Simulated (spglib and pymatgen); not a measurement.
Space group R-3c, hexagonal axes (No. 167); a = b = 5.6012 Å, c = 13.6321 Å, α = β = 90.00°, γ = 120.00°

```
atom  site  symmetry       x       y       z
----  ----  --------  ------  ------  ------
La      6a        32  0.0000  0.0000  0.2500
Re      6b       -3.  0.0000  0.0000  0.0000
N      18e        .2  0.4615  0.4615  0.2500
```

In the conventional cell, repeated periodically, the N atom at (0.4615, 0.4615, 0.2500) of the first cell is removed; no atom relaxes.

Q: Give the symmetry of the changed crystal and its independent sites.

A: Monoclinic, point group 2 (order 2, from 12), Pearson symbol mS58. Geometry alone; nothing is said of energy. Sites in one of the equivalent settings:

Space group C2 (No. 5); a = 9.701 Å, b = 5.601 Å, c = 13.632 Å, α = β = γ = 90.00°

```csv
atom,site,symmetry,x,y,z
La,4c,1,0.3333,0.0000,0.1667
La,4c,1,0.1667,0.5000,0.3333
Re,4c,1,0.0000,0.0000,0.2500
Re,4c,1,0.1667,0.5000,0.0833
N,4c,1,0.2693,0.2693,0.0000
N,4c,1,0.0641,0.7307,0.1667
N,4c,1,0.1667,0.0385,0.8333
N,4c,1,0.1026,0.2307,0.1667
La,2b,2,0.5000,0.5000,0.5000
La,2a,2,0.0000,0.0000,0.0000
N,4c,1,0.3974,0.2693,0.3333
N,4c,1,0.1667,0.9615,0.3333
N,4c,1,0.0641,0.2693,0.6667
Re,4c,1,0.3333,0.0000,0.4167
N,4c,1,0.2307,0.2307,0.5000
N,2b,2,0.5000,0.0385,0.5000
```

The structure is the DFT-relaxed one (GGA, GGA+U or r2SCAN) of Materials Project entry mp-989581. (spglib and pymatgen; tolerance 0.01 Å.)
